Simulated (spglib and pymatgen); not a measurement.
Space group Cmcm (No. 63); a = 4.1180 Å, b = 13.4110 Å, c = 9.1249 Å, α = β = γ = 90.00°

```json
[
 {"atom": "Eu", "site": "4c", "symmetry": "m2m", "x": "0.0000", "y": "0.2545", "z": "0.2500"},
 {"atom": "Br", "site": "8f", "symmetry": "m..", "x": "0.0000", "y": "0.6455", "z": "0.0659"},
 {"atom": "Br", "site": "4c", "symmetry": "m2m", "x": "0.0000", "y": "0.0907", "z": "0.7500"}
]
```

In the conventional cell, repeated periodically, the Br atom at (0.0000, 0.0907, 0.7500) of the first cell is replaced by Sc; no atom relaxes.

Problem. Which space group has the crystal after this change?

Solution. Orthorhombic, point group mm2 (order 4, from 8), Pearson symbol oP16. (No energy is implied.) Sites in one of the equivalent settings:

Space group Pmm2 (No. 25); a = 4.118 Å, b = 9.125 Å, c = 13.411 Å, α = β = γ = 90.00°

```tsv
atom	site	symmetry	x	y	z
Eu	1c	mm2	0.5000	0.0000	0.7545
Eu	1b	mm2	0.0000	0.5000	0.7455
Br	2g	m..	0.0000	0.1841	0.6455
Br	2h	m..	0.5000	0.3159	0.8545
Sc	1a	mm2	0.0000	0.0000	0.9093
Br	1d	mm2	0.5000	0.5000	0.5907
Eu	1a	mm2	0.0000	0.0000	0.2545
Eu	1d	mm2	0.5000	0.5000	0.2455
Br	2h	m..	0.5000	0.1841	0.1455
Br	2g	m..	0.0000	0.3159	0.3544
Br	1c	mm2	0.5000	0.0000	0.4093
Br	1b	mm2	0.0000	0.5000	0.0907
```

Coordinates from mp-1205810 of the Materials Project (computed, not measured). By spglib and pymatgen, symprec 0.01 Å.
